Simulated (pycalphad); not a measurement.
Computed with pycalphad from the COST 507 light-alloy database (1999), at 1 atm. The database dates from 1999; later assessments differ in places, in temperatures and in the compounds included. Phase fractions are per mole of atoms.

Alloy Cu-3.2Mg (at.%). At 1027 °C the liquid holds 4.54 and the fcc solid 0.47 at.% Mg; the final invariant liquid holds 20.9 at.%.

Use the Scheil equation x_L = x₀ f_L^(k−1) with a constant partition coefficient to estimate the liquid left at the invariant point, and compare with a stepwise Scheil-Gulliver run on the full database.

k = 0.10, so f_L = (20.9/3.2)^(1/(k − 1)) ≈ 0.12. The stepwise run (steps of 2 K), in which k changes along the path, leaves 0.11 at 725 °C.
